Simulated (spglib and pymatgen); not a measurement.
CuWO₃F₂ structure problem

The cell below is in an arbitrary setting: basis, origin, orientation and order of atoms are not standard.

```cif
data_Cu2F4O6W2
_chemical_formula_sum 'Cu2 F4 O6 W2'
_space_group_name_H-M_alt 'P 1'
_space_group_IT_number 1
_cell_length_a 9.81154
_cell_length_b 7.28699
_cell_length_c 11.14432
_cell_angle_alpha 65.751
_cell_angle_beta 28.309
_cell_angle_gamma 90.000
loop_
_space_group_symop_operation_xyz
  'x, y, z'
loop_
_atom_site_label
_atom_site_type_symbol
_atom_site_fract_x
_atom_site_fract_y
_atom_site_fract_z
_atom_site_occupancy
Cu1 Cu 0.58889 0.87599 0.00736 1
Cu2 Cu 0.08889 0.87599 0.00736 1
F1 F 0.01991 0.54334 0.18832 1
F2 F 0.15787 0.20864 0.82640 1
F3 F 0.88183 0.20864 0.82640 1
F4 F 0.29595 0.54334 0.18832 1
O1 O 0.17534 0.61065 0.67091 1
O2 O 0.00244 0.14133 0.34381 1
O3 O 0.77587 0.75563 0.42953 1
O4 O 0.12021 0.99635 0.58519 1
O5 O 0.05757 0.75563 0.42953 1
O6 O 0.40191 0.99635 0.58519 1
W1 W 0.57443 0.08409 0.27182 1
W2 W 0.60335 0.66789 0.74290 1
```

### Question
Find the space group, the conventional cell and the occupied Wyckoff positions.

### Answer
Monoclinic, point group 2/m, Pearson symbol mP14; the primitive cell holds 14 atoms. Sites, in one of the equivalent choices of origin:

Space group P2₁/m (No. 11); a = 3.7848 Å, b = 9.8115 Å, c = 5.2848 Å, α = γ = 90.00°, β = 105.73°

```
atom  site  symmetry       x       y       z
----  ----  --------  ------  ------  ------
Cu      2c        -1  0.0000  0.0000  0.5000
W       2e         m  0.2081  0.7500  0.0274
O       4f         1  0.8796  0.1092  0.1982
O       2e         m  0.2653  0.2500  0.8982
F       4f         1  0.3327  0.6120  0.3483
```

The structure is the DFT-relaxed one (GGA, GGA+U or r2SCAN) of Materials Project entry mp-555219. Worked out with spglib and pymatgen to 0.01 Å.
